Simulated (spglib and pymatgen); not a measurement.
```cif
data_Nd8O16Si4Te4
_chemical_formula_sum 'Nd8 Si4 Te4 O16'
_space_group_name_H-M_alt 'Pbcm'
_space_group_IT_number 57
_space_group_name_Hall '-P 2c 2b'
_cell_length_a 6.31574
_cell_length_b 7.19320
_cell_length_c 11.21327
_cell_angle_alpha 90.000
_cell_angle_beta 90.000
_cell_angle_gamma 90.000
loop_
_atom_site_label
_atom_site_type_symbol
_atom_site_symmetry_multiplicity
_atom_site_Wyckoff_symbol
_atom_site_fract_x
_atom_site_fract_y
_atom_site_fract_z
_atom_site_occupancy
Nd1 Nd 4 c 0.61184 0.25000 0.00000 1
Nd2 Nd 4 d 0.11227 0.03827 0.25000 1
Si1 Si 4 c 0.11300 0.25000 0.00000 1
Te1 Te 4 d 0.40251 0.42315 0.25000 1
O1 O 8 e 0.26757 0.07711 0.03537 1
O2 O 8 e 0.04790 0.76957 0.11491 1
```

**Question.** Decompose the zone-centre vibrations into irreducible representations and say which are IR or Raman active.

**Answer.** Point group mmm, 32 atoms in the primitive cell, 96 modes. Γ = 12Ag + 14B1g + 12B2g + 10B3g + 10Au + 12B1u + 14B2u + 12B3u. Acoustic: B1u + B2u + B3u. IR active: 11B1u + 13B2u + 11B3u. Raman active: 12Ag + 14B1g + 12B2g + 10B3g. Silent: 10Au. (Labels as in phonopy's character tables, standard setting.)

The structure is the DFT-relaxed one (GGA, GGA+U or r2SCAN) of Materials Project entry mp-18542. (spglib and pymatgen; tolerance 0.01 Å.)
